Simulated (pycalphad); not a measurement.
# Phase fractions of Al-14.08Sn (wt.%)

All values are pycalphad results on the COST 507 light-alloy database (1999) (1 atm), not direct measurements. These are 1990s assessments: newer ones move some temperatures and phases. Phase fractions are per mole of atoms.

```csv
T (K),liquid,fcc,bct (Sn)
940,1.000,-,-
900,0.541,0.459,-
860,0.096,0.904,-
820,0.056,0.944,-
780,0.048,0.952,-
740,0.044,0.956,-
700,0.041,0.959,-
660,0.040,0.960,-
620,0.038,0.962,-
580,0.038,0.962,-
540,0.037,0.963,-
500,-,0.964,0.036
460,-,0.964,0.036
420,-,0.964,0.036
380,-,0.964,0.036
```
